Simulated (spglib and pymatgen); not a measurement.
**Er₂Si₅Ni₃ in Ibam**

Space group Ibam (No. 72); a = 9.623 Å, b = 11.045 Å, c = 5.613 Å, α = β = γ = 90.00°

```
atom  site  symmetry       x       y       z
----  ----  --------  ------  ------  ------
Er      8j       ..m  0.2629  0.1305  0.0000
Si      4b       222  0.0000  0.5000  0.2500
Si      8g       .2.  0.0000  0.2364  0.2500
Si      8j       ..m  0.3492  0.3914  0.0000
Ni      4a       222  0.0000  0.0000  0.2500
Ni      8j       ..m  0.1157  0.3665  0.0000
```

Task: How many optical modes are there at Γ, of which symmetry, and which show in IR and Raman spectra?

Result: Point group mmm, 20 atoms in the primitive cell, 60 modes. Γ = 7Ag + 10B1g + 6B2g + 7B3g + 4Au + 7B1u + 9B2u + 10B3u. Acoustic: B1u + B2u + B3u. IR active: 6B1u + 8B2u + 9B3u. Raman active: 7Ag + 10B1g + 6B2g + 7B3g. Silent: 4Au. (Labels as in phonopy's character tables, standard setting.)

The structure is the DFT-relaxed one (GGA, GGA+U or r2SCAN) of Materials Project entry mp-1188596. Worked out with spglib and pymatgen to 0.01 Å.
